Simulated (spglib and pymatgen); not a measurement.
```cif
data_Cd8Cl4P12
_chemical_formula_sum 'Cd8 P12 Cl4'
_space_group_name_H-M_alt 'C2/c'
_space_group_IT_number 15
_space_group_name_Hall '-C 2yc'
_cell_length_a 8.03645
_cell_length_b 9.06016
_cell_length_c 7.59438
_cell_angle_alpha 90.000
_cell_angle_beta 100.566
_cell_angle_gamma 90.000
loop_
_atom_site_label
_atom_site_type_symbol
_atom_site_symmetry_multiplicity
_atom_site_Wyckoff_symbol
_atom_site_fract_x
_atom_site_fract_y
_atom_site_fract_z
_atom_site_occupancy
Cd1 Cd 8 f 0.25669 0.15185 0.21324 1
P1 P 8 f 0.38466 0.04600 0.53481 1
P2 P 4 e 0.00000 0.30474 0.25000 1
Cl1 Cl 4 e 0.00000 0.13607 0.75000 1
```

**Question.** How many optical modes are there at Γ, of which symmetry, and which show in IR and Raman spectra?

**Answer.** Point group 2/m, 12 atoms in the primitive cell, 36 modes. Γ = 8Ag + 10Bg + 8Au + 10Bu. Acoustic: Au + 2Bu. IR active: 7Au + 8Bu. Raman active: 8Ag + 10Bg. Silent: none. (Labels as in phonopy's character tables, standard setting.)

Coordinates from mp-644431 of the Materials Project (computed, not measured). (spglib and pymatgen; tolerance 0.01 Å.)
